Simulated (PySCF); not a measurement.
Gas-phase reaction: 5 SiCl2F2 + SiCl2 ⇌ 4 SiCl3F + 2 SiF3

Computed with PySCF and rigid-rotor harmonic-oscillator thermochemistry at 1 bar. † marks an energy on the PBE0/def2-TZVP geometry and frequencies; other levels use their own. 6-31G* has spherical d functions here. Open shells (unrestricted): SiF3 (multiplicity 2); the rest are closed-shell singlets. B3LYP is the form with VWN-RPA correlation.

| level | ΔH°(298 K), kJ |
|---|---|
| B3LYP/6-31G* | 278 |
| B3LYP/def2-TZVP† | ___ |
| HF/def2-TZVP† | 185 |
| PBE/def2-SVP | 235 |
| PBE0/def2-QZVP† | 225 |
| PBE0/def2-SVP† | ___ |
| ωB97X-V/def2-TZVP† | ___ |

Q: Some entries are withheld; supply them.

A: 
- B3LYP/def2-TZVP†, ΔH°(298 K), kJ: 248
- PBE0/def2-SVP†, ΔH°(298 K), kJ: 235
- ωB97X-V/def2-TZVP†, ΔH°(298 K), kJ: 245
